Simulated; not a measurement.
# CaSiSe3 (built on the sites of a database entry of CaSiO3): a soft mode frozen in, part 2 of 2

Which phase does CaSiSe3 (built on the sites of a database entry of CaSiO3) fall into along its unstable mode, and how much energy does it gain?

DFT PBEsol, scalar-relativistic, plane waves, PAW.

So far, highest frequency on the path or at a solved wavevector (cm⁻¹): step 2 (the dispersion) 325. Also lowest frequency on the path (cm⁻¹): step 2 -103.

The structure was built from a prototype and need not be the compound's stable phase.

### 6. Relaxing from the distorted cell

Starting from the lowest point found, all atoms and the cell are let go, so that strain and other modes of the same symmetry can join in.

Contents of input.yaml:

```yaml
crystal:
  lattice:
    - [-4.8490180453, 0.0, 0.0]
    - [0.0, -4.8490180453, -4.8490180453]
    - [0.0, -4.8490180453, 4.8490180453]
  atoms:
    - { symbol: Ca, position: [0.5, -0.0274096869, 0.5] }
    - { symbol: Ca, position: [0.5, 0.5274096869, 0.0] }
    - { symbol: Si, position: [0.0, 0.4914116966, 0.5] }
    - { symbol: Si, position: [0.0, 1.0085883034, 0.0] }
    - { symbol: Se, position: [0.0, 0.25, 0.25] }
    - { symbol: Se, position: [0.0, 0.75, 0.75] }
    - { symbol: Se, position: [0.0, 0.25, 0.75] }
    - { symbol: Se, position: [0.0, 0.75, 0.25] }
    - { symbol: Se, position: [0.5, 0.5466639158, 0.5] }
    - { symbol: Se, position: [0.5, 0.9533360842, 1.0] }
kpoints:
  mp_grid: { grid: [8, 6, 6] }
hamiltonian:
  xc: pbesol
scf:
  occupations: { method: methfessel_paxton, width: 0.2 }
output:
  forces: true
  stress: true
  eigenvalues: true
relax:
  adjacent_minimum: "off"
  f_tol: 0.002
  max_steps: 120
  cell: { stress_tol: 0.03 }
```

Started as:

```sh
dft run input.yaml --threads 8 --pin off --max-ram 14336MiB --backend cpu --events-out ev --progress --plain --runs-dir out
```

Numbers of over 12 decimals in the logs are rounded to 6 here.

Output:

```text
[...]
Crystal: 10 atoms, lattice volume = 228.030 Å³
Basis set: ecut = 420 eV, 4421 PW (Γ), exchange–correlation on 72×96×96 points (8 copies of the dense FFT grid, shifted against one another)
Bands: 75, of which v1, the nominal top of the filled ones, is band 62 counted from 1 (61 counted from 0)
Symmetry: 8 space group operations
[...]
k-points: 80 of 288
[...]
SCF iter   1: F=—  HF=-37382.174929 eV  |F-HF|=—  |Δ(HF+E_count)|=         —  Δρ=3.75e-3  dr2=6.37e-2  ethr=1.77e-3  ⟨swp⟩=8.0  Hψ=25999  notcnv=0
[...]
SCF iter   7: F=-37382.157392 eV  HF=-37382.157392 eV  |F-HF|=1.10e-8  |Δ(HF+E_count)|=   9.92e-8  S|Δr|=    0.00e0  Δρ=1.58e-6  dr2=1.25e-8  ethr=8.06e-11  ⟨swp⟩=9.6  Hψ=28706  notcnv=0
SCF 1 converged in 7 iterations: F = -37382.157392 eV  dr2 = 1.25e-8
[...]
relax step   1: F+E_penalty+E_count = -37382.15739199 eV  Δ(F+E_penalty+E_count) = +0.000e0 eV  max|allowed force component| = 1.051e-1 eV/Å  Δτ_max = 0.0000 Å  P = +0.601 GPa  Ω = 228.030 Å³  (7 SCF iters, dr2 threshold 1.00e-7 eV, accepted)
Crystal: 10 atoms, lattice volume = 229.370 Å³
Basis set: ecut = 420 eV, 4449 PW (Γ), exchange–correlation on 72×96×96 points (8 copies of the dense FFT grid, shifted against one another)
[...]
SCF iter   6: F=-37382.218867 eV  HF=-37382.218868 eV  |F-HF|=4.08e-7  |Δ(HF+E_count)|=   7.97e-7  S|Δr|=    0.00e0  Δρ=1.05e-5  dr2=5.55e-7  ethr=8.06e-10  ⟨swp⟩=6.7  Hψ=26540  notcnv=0
SCF 2 converged in 6 iterations: F = -37382.218867 eV  dr2 = 5.55e-7
relax step   2: F+E_penalty+E_count = -37382.21886749 eV  Δ(F+E_penalty+E_count) = -6.148e-2 eV  max|allowed force component| = 3.739e-2 eV/Å  Δτ_max = 0.0547 Å  P = +0.123 GPa  Ω = 229.370 Å³  energy of the carried Pulay correction = -1.119e-4 eV  (6 SCF iters, dr2 threshold 1.00e-6 eV, accepted)
Crystal: 10 atoms, lattice volume = 229.469 Å³
Basis set: ecut = 420 eV, 4475 PW (Γ), exchange–correlation on 72×96×96 points (8 copies of the dense FFT grid, shifted against one another)
[...]
SCF iter   6: F=-37382.237206 eV  HF=-37382.237206 eV  |F-HF|=1.24e-7  |Δ(HF+E_count)|=   1.30e-6  S|Δr|=    0.00e0  Δρ=1.11e-5  dr2=3.26e-7  ethr=8.06e-10  ⟨swp⟩=7.6  Hψ=27494  notcnv=0
SCF 3 converged in 6 iterations: F = -37382.237206 eV  dr2 = 3.26e-7
[...]
relax step   3: F+E_penalty+E_count = -37382.23720553 eV  Δ(F+E_penalty+E_count) = -1.834e-2 eV  max|allowed force component| = 3.265e-2 eV/Å  Δτ_max = 0.0701 Å  P = +0.066 GPa  Ω = 229.469 Å³  energy of the carried Pulay correction = -1.202e-4 eV  (6 SCF iters, dr2 threshold 1.00e-6 eV, accepted)
[...]
relax step   4: F+E_penalty+E_count = -37382.24315230 eV  Δ(F+E_penalty+E_count) = -5.947e-3 eV  max|allowed force component| = 1.346e-2 eV/Å  Δτ_max = 0.0359 Å  P = -0.149 GPa  Ω = 230.007 Å³  energy of the carried Pulay correction = -1.649e-4 eV  (6 SCF iters, dr2 threshold 5.99e-7 eV, accepted)
[...]
relax step   5: F+E_penalty+E_count = -37382.24369446 eV  Δ(F+E_penalty+E_count) = -5.422e-4 eV  max|allowed force component| = 8.259e-3 eV/Å  Δτ_max = 0.0105 Å  P = +0.056 GPa  Ω = 229.209 Å³  energy of the carried Pulay correction = -9.852e-5 eV  (5 SCF iters, dr2 threshold 1.83e-7 eV, accepted)
[...]
relax step   6: F+E_penalty+E_count = -37382.24378733 eV  Δ(F+E_penalty+E_count) = -9.287e-5 eV  max|allowed force component| = 2.909e-3 eV/Å  Δτ_max = 0.0041 Å  P = +0.001 GPa  Ω = 229.378 Å³  energy of the carried Pulay correction = -1.126e-4 eV  (6 SCF iters, dr2 threshold 1.50e-8 eV, accepted)
[...]
relax step   7: F+E_penalty+E_count = -37382.24379019 eV  Δ(F+E_penalty+E_count) = -2.862e-6 eV  max|allowed force component| = 7.561e-4 eV/Å  Δτ_max = 0.0015 Å  P = -0.002 GPa  Ω = 229.401 Å³  energy of the carried Pulay correction = -1.145e-4 eV  (7 SCF iters, dr2 threshold 5.29e-10 eV, accepted)
Basis set: ecut = 420 eV, 4483 PW (Γ), exchange–correlation on 64×96×96 points (8 copies of the dense FFT grid, shifted against one another)
[...]
SCF iter   7: F=-37382.243947 eV  HF=-37382.243947 eV  |F-HF|=0.00e0  |Δ(HF+E_count)|=  5.09e-11  S|Δr|=    0.00e0  Δρ=2.39e-8  dr2=2.99e-12  ethr=1.00e-12  ⟨swp⟩=4.7  Hψ=21083  notcnv=0
SCF 8 converged in 7 iterations: F = -37382.243947 eV  dr2 = 2.99e-12
relax step   8: F+E_penalty+E_count = -37382.24394685 eV  Δ(F+E_penalty+E_count) = -1.567e-4 eV  max|allowed force component| = 7.534e-4 eV/Å  Δτ_max = 0.0000 Å  P = -0.002 GPa  Ω = 229.401 Å³  stress off target by 3.64e-3 GPa  SCF on the basis re-selected at this cell (its energy is not comparable with the rows above)  (7 SCF iters)
basis re-selected at this cell: Δ(F+E_penalty+E_count) = -1.567e-4 eV, ΔP = +0.000 GPa vs the last step (what re-selecting the basis moved, of the pressure what is left beyond the Pulay correction that the steps carried, after the strain that the cell walked since its last selection, with what the two solves' SCF thresholds leave and, on support functions, any second-order correction that the steps lacked; it is no measure of the basis error at this ecutwfc). The dense FFT grid was sized anew with the basis: this SCF ran on 32×48×48 points, the steps before it on 36×48×48, so part of this shift can come from that change (see relax.cell in the input reference). [rest of the remark cut]
SCF converged after 7 iterations
[...]
Free energy (F): -37382.243947 eV
[...]
Internal energy: -37382.242853 eV  (E = F + TS)
E sigma→0 (E₀):  -37382.243673 eV
Entropy (-TS):   -0.001094 eV (-0.109 meV/atom)
Fermi energy:    8.540965 eV
[...]
--- Forces (eV/Å), atoms counted from 1 ---
  atom   1  Ca    -0.00000000     0.00011312     0.00011312
  atom   2  Ca     0.00000000    -0.00011312    -0.00011312
  atom   3  Si     0.00000000    -0.00075337    -0.00075337
  atom   4  Si    -0.00000000     0.00075337     0.00075337
  atom   5  Se     0.00000000     0.00000000    -0.00000000
  atom   6  Se     0.00000000     0.00000000     0.00000000
  atom   7  Se     0.00000000     0.00000000     0.00000000
  atom   8  Se     0.00000000    -0.00000000     0.00000000
  atom   9  Se    -0.00000000     0.00004925     0.00004925
  atom  10  Se     0.00000000    -0.00004925    -0.00004925
  max |Σ_I F_I| component: 1.21e-17 eV/Å
--- Stress (GPa, compression-positive) ---
       -0.003641       0.000000       0.000000
        0.000000      -0.000863       0.000760
        0.000000       0.000760      -0.000863
  P = ⅓ Tr σ = -0.0018 GPa (-0.018 kbar)
--- Band table (eV; the first three rows and the last of 80) ---
  k-point 0: bands = [... 58 lower, 7.3996, 7.5269, 7.8747, 8.1158, 8.7587, 10.1518, 10.3140, 10.6842, ... 9 higher]
  k-point 1: bands = [... 58 lower, 7.2598, 7.3789, 7.7561, 7.9836, 8.5280, 9.7793, 10.6221, 10.9827, ... 9 higher]
  k-point 2: bands = [... 58 lower, 6.9409, 7.4431, 7.5562, 7.9746, 8.1712, 9.0035, 11.0918, 11.1597, ... 9 higher]
  k-point 79: bands = [... 58 lower, 7.2721, 7.2721, 8.7634, 8.7634, 10.2314, 10.2314, 11.0380, 11.0380, ... 9 higher]
--- Relaxed structure (7 steps of the walk, 7 accepted, 1 SCFs on fresh bases) ---
  F+E_penalty+E_count = -37382.24394685 eV   max|allowed force component| = 7.534e-4 eV/Å   (the final SCF, on the basis selected at the relaxed cell)
  cell:  # Å, volume = 229.4011 Å³
    - [-4.718338, 0, 0]
    - [0, -4.993084, -4.993084]
    - [0, -4.868639, 4.868639]
  atoms:
    - { symbol: Ca, position: [0.500000, -0.010778, 0.5] }
    - { symbol: Ca, position: [0.500000, 0.510778, 0.0] }
    - { symbol: Si, position: [0, 0.492239, 0.500000] }
    - { symbol: Si, position: [0, 1.007761, 0.0] }
    - { symbol: Se, position: [0, 0.25, 0.250000] }
    - { symbol: Se, position: [0, 0.750000, 0.75] }
    - { symbol: Se, position: [0, 0.25, 0.75] }
    - { symbol: Se, position: [0, 0.75, 0.250000] }
    - { symbol: Se, position: [0.500000, 0.568053, 0.500000] }
    - { symbol: Se, position: [0.500000, 0.931947, 1.000000] }
```

Run time: 54 s. Hardware: 8 threads of Intel Xeon 6975P-C (Granite Rapids), shared host; peak memory 1.8 GiB.

The steps of the relaxation:

```csv
step,energy less that of the first step (eV),largest force component (eV/Å),pressure (GPa),volume (Å³)
1,0.0000,0.1051,0.60,228.03
2,-0.0615,0.0374,0.12,229.37
3,-0.0798,0.0327,0.07,229.47
4,-0.0858,0.0135,-0.15,230.01
5,-0.0863,0.0083,0.06,229.21
6,-0.0864,0.0029,0.00,229.38
7,-0.0864,0.0008,0.00,229.40
8*,-0.0866,0.0008,0.00,229.40
```

Relaxation steps marked * repeat the geometry before them on a plane-wave basis chosen anew for their cell, so energy and pressure can jump there.

Forces are held to the 8 operations that the run works with; a distortion that breaks them can't arise in this run.

```csv
cell as run,before,after,change
a (Å),4.849,4.718,-2.7 %
b (Å),6.858,7.061,+3.0 %
c (Å),6.858,6.885,+0.4 %
volume (Å³/atom),22.80,22.94,+0.6 %
```

The atoms that moved most (Å, as changes of fractional coordinates times the final cell):

```csv
atom,dx,dy,dz,length
Se9,0.000,-0.107,-0.107,0.151
Se10,0.000,0.107,0.107,0.151
Ca1,0.000,-0.083,-0.083,0.117
Ca2,0.000,0.083,0.083,0.117
Si3,0.000,-0.004,-0.004,0.006
Si4,0.000,0.004,0.004,0.006
```

The relaxed structure:

```xyz
10
Lattice="-4.7183 0.0000 0.0000 0.0000 -4.9931 -4.9931 0.0000 -4.8686 4.8686" Properties=species:S:1:pos:R:3 pbc="T T T"
Ca   -2.3592   -2.3805    2.4881
Ca   -2.3592   -2.5504   -2.5504
Si    0.0000   -4.8921   -0.0235
Si    0.0000   -5.0318   -5.0318
Se    0.0000   -2.4654   -0.0311
Se    0.0000   -7.3963   -0.0933
Se    0.0000   -4.8998    2.4032
Se    0.0000   -4.9620   -2.5277
Se   -2.3592   -5.2707   -0.4020
Se   -2.3592   -9.5219    0.2153
```

Numbers from this step:

```
pressure        : -0.001789 GPa
volume per atom : 22.94 Å³
```

The distorted start has space group Pmma; the relaxation ends in Pmma.

### 7. Summary of results

```json
{
  "unstable mode of the parent": "q = (0, -0.5, -0.5), 103i cm⁻¹",
  "depth at the lowest point sampled": "12.8 meV/atom",
  "largest atomic shift at that point": "0.32 Å",
  "space group reached (within 0.01 Å)": "Pmma",
  "energy gained over the parent (first relaxation, on the mesh of the frozen mode)": "21.7 meV/atom",
  "volume per atom, phase reached": "22.9 Å³"
}
```

What this shows: Along this mode the structure falls into Pmma, 21.7 meV/atom below the parent. At the parent's cell the well is 12.84 meV/atom deep on the steps tried, with its lowest point at a shift of 0.32 Å. Relaxing atoms and cell changes the gain by +8.87 meV/atom against the lowest step (energies at zero smearing). The modes of the phase reached were not computed on this path. Of the 6 patterns followed to their end from this parent, this one ends 208 meV/atom above the lowest, Amm2. Each path keeps the symmetry of its pattern, so a lower phase may lie along a pattern not tried. With no gap, or one that is small against the smearing, the frequencies hang on the k mesh and the smearing, most of all near Kohn anomalies. The starting cell was built on a prototype and not taken from a measurement, so the phase need not exist.

[Logs are printed without paths, hosts, clocks, repeated set-up lines and the standing remarks that a program may print on its own settings, such as how far it seeks lower states.]

[Hosts, paths, dates, database ids (printed as entryN), source tags and the programs' standing remarks are cut or masked in the printed files.]
